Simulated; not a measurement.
Output of an unnamed-code run (abridged):

```
WARN basis.ecutwfc = 420 eV, the default
WARN dft: RAYON_NUM_THREADS=1 ignored (pool sized by the plan → 1); use --threads N
basis.fft_grid_basis auto: the FFT boxes are laid along the combinations [[1, 0, -1], [0, 1, -1], [0, 0, 1]] of the cell's own vectors, 3.184, 3.184 and 6.738 …
Pseudopotentials: kind: paw
Pseudopotential: Mo, paw, valence charge 14
Pseudopotential: S, paw, valence charge 6
Crystal: 3 atoms, lattice volume = 56.921 Å³
Basis set: ecut = 420 eV, 1155 PW (Γ), FFT grids on a1−a3, a2−a3, a3, exchange–correlation on 48×48×96 points (8 copies of the dense FFT grid, shifted against one another)
Bands: 17, of which v1, the nominal top of the filled ones, is band 13 counted from 1 (12 counted from 0)
Symmetry: 6 space group operations
Space group: R3m (ITA 160), of the structure as read, at distance tolerance 3.8e-5 Å
k-points: 189 of 1728 (time reversal used)
Initial density: superposition of atomic densities (chi_scale 0.1, normalization cell, long waves kept (reshape's long-wave potential 0.09 eV rms))
Initial wavefunctions: pseudopotential atomic-orbital guess
Eigensolver: davidson
Functional: x = pbe(κ = 0.804, μ = 0.2195149727645171), c = pbe(β = 0.06672455060314922)
SCF iter   1: F=—  HF=-6763.605124 eV  |F-HF|=—  |Δ(HF+E_count)|=         —  Δρ=5.96e-2  dr2=2.55e0  ethr=3.10e-3  ⟨swp⟩=6.6  Hψ=19738  notcnv=0
all-band conjugate gradients solve this SCF's bands
preconditioner: auto → none
SCF iter   2: F=—  HF=-6763.070087 eV  |F-HF|=—  |Δ(HF+E_count)|=   5.35e-1  Δρ=3.89e-2  dr2=1.62e0  ethr=3.10e-3  ⟨swp⟩=3.0  Hψ=8623  notcnv=0
SCF iter   3: F=—  HF=-6763.058035 eV  |F-HF|=—  |Δ(HF+E_count)|=   1.21e-2  Δρ=3.16e-2  dr2=1.53e0  ethr=3.10e-3  ⟨swp⟩=3.8  Hψ=7825  notcnv=0
SCF iter   4: F=—  HF=-6762.869902 eV  |F-HF|=—  |Δ(HF+E_count)|=   1.88e-1  Δρ=1.50e-2  dr2=2.41e-1  ethr=3.10e-3  ⟨swp⟩=2.0  Hψ=5321  notcnv=0
SCF iter   5: F=—  HF=-6762.838204 eV  |F-HF|=—  |Δ(HF+E_count)|=   3.17e-2  Δρ=2.69e-3  dr2=6.04e-3  ethr=9.26e-4  ⟨swp⟩=2.0  Hψ=4154  notcnv=0
SCF iter   6: F=—  HF=-6762.837834 eV  |F-HF|=—  |Δ(HF+E_count)|=   3.69e-4  Δρ=3.77e-4  dr2=1.00e-4  ethr=2.32e-5  ⟨swp⟩=2.4  Hψ=5521  notcnv=0
SCF iter   7: F=—  HF=-6762.837855 eV  |F-HF|=—  |Δ(HF+E_count)|=   2.11e-5  Δρ=2.54e-4  dr2=1.33e-4  ethr=3.86e-7  ⟨swp⟩=3.2  Hψ=6529  notcnv=0
SCF iter   8: F=—  HF=-6762.837831 eV  |F-HF|=—  |Δ(HF+E_count)|=   2.41e-5  Δρ=5.91e-5  dr2=9.42e-7  ethr=3.86e-7  ⟨swp⟩=2.1  Hψ=4223  notcnv=0
SCF iter   9: F=—  HF=-6762.837830 eV  |F-HF|=—  |Δ(HF+E_count)|=   9.19e-7  Δρ=1.50e-5  dr2=2.83e-7  ethr=3.62e-9  ⟨swp⟩=2.8  Hψ=5766  notcnv=0
SCF iter  10: F=-6762.837830 eV  HF=-6762.837830 eV  |F-HF|=7.38e-9  |Δ(HF+E_count)|=   2.72e-8  Δρ=3.32e-6  dr2=9.30e-9  ethr=3.85e-10  ⟨swp⟩=6.3  Hψ=13758  notcnv=0
SCF 1 converged in 10 iterations: F = -6762.837830 eV  dr2 = 9.30e-9
SCF converged after 10 iterations
Free energy (F): -6762.837830 eV
Harris-Foulkes:  -6762.837830 eV  (|F-HF|=7.38e-9)
Internal energy: -6762.837830 eV  (E = F + TS)
E sigma→0 (E₀):  -6762.837830 eV
Fermi energy:    10.368016 eV
--- Per-component energies (eV) ---
  E_band       = -180.859554
  E_kinetic    = 633.874018
  E_local      = -2203.250082  (includes V_loc(G=0)·N_el)
  E_nonlocal   = 216.832144
  E_hartree    = 867.841194
  E_xc         = -354.297039
  E_vxc        = -385.519111  (∫ρ·V_xc dr)
  E_paw        = -4428.576326  (= ΣΔE_a)
  E_vpaw       = -178.474341  (= ΣTr[D̂ρ^β])
  E_aug_tail   = 0.000045  (compensation charges beyond the density's cutoff)
  E_ewald      = -1495.261785
  E_smearing   = -0.000000  (= −TS)
  E_closure    = 0.000000  (closes the sum)
  Σ components = -6762.837830   (vs F -6762.837830, Δ=0.00e0)
--- Forces (eV/Å), atoms counted from 1 ---
  atom   1  Mo    -0.00000000     0.00000000    -0.00062709
  atom   2  S      0.00000000     0.00000000     0.15938696
  atom   3  S     -0.00000000    -0.00000000    -0.15878036
  max |Σ_I F_I| component: 2.05e-5 eV/Å
--- Stress (GPa, compression-positive) ---
        0.866162       0.000000       0.000000
        0.000000       0.866162       0.000000
        0.000000       0.000000       2.355096
  P = ⅓ Tr σ = 1.3625 GPa (13.625 kbar)
  The stress holds the Pulay correction. Without it, at fixed plane waves, as pw.x and ABINIT print it: P = 1.3351 GPa
--- Band table (eV; the first three rows and the last of 189) ---
  k-point 0: bands = ["-51.5887", "-25.7246", "-25.5205", "-25.5205", "-4.9085", "-3.3923", "3.3168", "6.6116", "6.6116", "7.7202", "7.7202", "8.4157", "8.9397", "12.0100", "12.0100", "12.3407", "12.3407"]
  k-point 1: bands = ["-51.5862", "-25.7195", "-25.5461", "-25.5263", "-4.8048", "-3.3563", "3.4379", "6.3862", "6.7197", "7.2827", "7.5564", "8.6214", "8.9584", "11.9219", "12.0077", "12.1822", "12.2339"]
  k-point 2: bands = ["-51.5794", "-25.7058", "-25.6155", "-25.5422", "-4.5098", "-3.2539", "3.7495", "5.8651", "6.5728", "7.0219", "7.1705", "8.5967", "8.8689", "11.4440", "11.9607", "12.0069", "12.5960"]
  k-point 188: bands = ["-51.5887", "-25.7246", "-25.5205", "-25.5205", "-4.7777", "-3.6174", "3.9569", "6.6047", "6.6047", "6.8034", "7.7336", "7.7336", "9.8300", "12.0572", "12.0572", "12.2746", "12.2746"]
```

The structure:

```
CELL_PARAMETERS angstrom
      1.59215     0.91923     6.48210
     -1.59215     0.91923     6.48210
      0.00000    -1.83846     6.48210
ATOMIC_POSITIONS crystal
  Mo 0.99978 0.99978 0.99978
  S  0.41294 0.41294 0.41294
  S  0.25330 0.25330 0.25330
```

**Question.** What input produced this log?

**Answer.** Other spellings and defaults could give the same log, and not every line can be read from it. The input that was run (DFT, PBE, plane waves, PAW files):

Input for the unnamed code:
```yaml
crystal:
  lattice:
    - [1.592150, 0.919228, 6.482100]
    - [-1.592150, 0.919228, 6.482100]
    - [0.000000, -1.838456, 6.482100]
  atoms:
    - { symbol: Mo, position: [0.999780, 0.999780, 0.999780] }
    - { symbol: S, position: [0.412937, 0.412937, 0.412937] }
    - { symbol: S, position: [0.253303, 0.253303, 0.253303] }
kpoints:
  mp_grid: { grid: [12, 12, 12] }
hamiltonian:
  xc: pbe
  pseudopotentials: { paw: { folder: ./paw }, kind: paw }
scf:
  occupations: { method: gaussian, width: 0.01 eV }
output:
  forces: true
  eigenvalues: true
  stress: true
```

The starting cell comes from a database of computed structures (which also holds hypothetical and non-ambient phases and stackings), without a prior relaxation at this level. The unnamed code's pressure includes its estimate of the finite-basis (Pulay) stress.

The unnamed code is a quantum-chemistry and plane-wave program.
